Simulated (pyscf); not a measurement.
H₃Si–SiH₂–SiH₂–SiH₃ + hydrogen chloride (HCl) → H₃Si–SiH₂–SiH(SiH₃)–Cl + hydrogen (H₂) (four-centre exchange; singlet surface; H–Si, Cl–H broken, Cl–Si, H–H formed). Optimised with ωB97X-D3(BJ)/def2-SVP in PySCF. Rate constants from transition-state theory, ωB97M-D3(BJ)/def2-TZVP energies (ideal gas, 1 atm, RRHO with modes under 100 cm⁻¹ raised to 100, one conformer, R ln 2 for chiral ones without a mode under 150 cm⁻¹; no tunnelling), k in cm³ molecule⁻¹ s⁻¹.

```tsv
T (K)	1000/T	log10 k
298	3.354	-36.81
600	1.667	?
900	1.111	-21.04
1200	0.833	-18.94
```

Fit an Arrhenius line to the three values, give the activation energy, and predict k at 600 K.

Least squares gives log10 k = -13.12 − 7.07 × 1000/T, so Ea = 7.07 × ln 10 × 1.987 = 32.4 kcal/mol, against an electronic barrier of 29.9. At 600 K the line gives -24.90; the computed value is -25.07 (ΔG‡ = 52.4 kcal/mol), a factor 1.5 under the line, since the plot is curved. At the saddle there is also a short H–Si contact that neither side keeps. This is the saddle that the search found; another between the same sides may lie lower.
